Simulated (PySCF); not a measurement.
Gas-phase reaction: 2 CH₂Cl₂ + 4 H → 4 HCl + C₂H₄

Computed with PySCF and rigid-rotor harmonic-oscillator thermochemistry at 1 bar. 'Table' is the NASA 1993 thermochemical table (part measured, part estimated). † marks an energy on the PBE0/def2-TZVP geometry and frequencies; other levels use their own. CCSD(T) freezes the core. 6-31G* has spherical d functions here. Open shells (unrestricted): H (multiplicity 2); the rest are closed-shell singlets. B3LYP is the form with VWN-RPA correlation. CCSD(T) isn't extrapolated to the basis-set limit.

```csv
level,"ΔH°(298 K), kJ"
table,-997.9
B3LYP/6-31G*,-941.2
B3LYP/def2-TZVP†,…
CCSD(T)/def2-TZVPP†,…
HF/6-31G*,…
HF/def2-TZVP†,-827.2
PBE0/def2-SVP†,-933.4
PBE0/def2-TZVP,…
r2SCAN/def2-TZVP†,-955.0
LDA/def2-TZVP†,-967.8
ωB97M-V/def2-TZVP†,-972.8
```

**Question.** What belongs in the gaps?

**Answer.** 
- B3LYP/def2-TZVP†, ΔH°(298 K), kJ: -1007.5
- CCSD(T)/def2-TZVPP†, ΔH°(298 K), kJ: -1003.6
- HF/6-31G*, ΔH°(298 K), kJ: -761.7
- PBE0/def2-TZVP, ΔH°(298 K), kJ: -933.4
